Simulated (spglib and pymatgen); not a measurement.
```cif
data_Cr12Li16Mn12O48
_chemical_formula_sum 'Li16 Mn12 Cr12 O48'
_space_group_name_H-M_alt 'F222'
_space_group_IT_number 22
_space_group_name_Hall 'F 2 2'
_cell_length_a 5.67122
_cell_length_b 8.92162
_cell_length_c 16.99025
_cell_angle_alpha 90.000
_cell_angle_beta 90.000
_cell_angle_gamma 90.000
loop_
_atom_site_label
_atom_site_type_symbol
_atom_site_symmetry_multiplicity
_atom_site_Wyckoff_symbol
_atom_site_fract_x
_atom_site_fract_y
_atom_site_fract_z
_atom_site_occupancy
Li1 Li 8 g 0.00000 0.00000 0.17070 1
Li2 Li 8 h 0.25000 0.25000 0.57965 1
Mn1 Mn 4 a 0.00000 0.00000 0.00000 1
Mn2 Mn 8 g 0.00000 0.00000 0.33555 1
Cr1 Cr 8 h 0.25000 0.25000 0.08565 1
Cr2 Cr 4 d 0.75000 0.75000 0.75000 1
O1 O 8 f 0.00000 0.21670 0.00000 1
O2 O 16 k 0.01135 0.21810 0.66295 1
O3 O 16 k 0.23980 0.02540 0.08740 1
O4 O 8 i 0.25000 0.52700 0.25000 1
```

Problem. Do the factor-group analysis of the Γ-point phonons.

Solution. Point group 222, 22 atoms in the primitive cell, 66 modes. Γ = 12A + 16B1 + 18B2 + 20B3. Acoustic: B1 + B2 + B3. IR active: 15B1 + 17B2 + 19B3. Raman active: 12A + 15B1 + 17B2 + 19B3. Silent: none. (Labels as in phonopy's character tables, standard setting.)

Structure: Materials Project mp-780881, relaxed with DFT. Worked out with spglib and pymatgen to 0.01 Å.
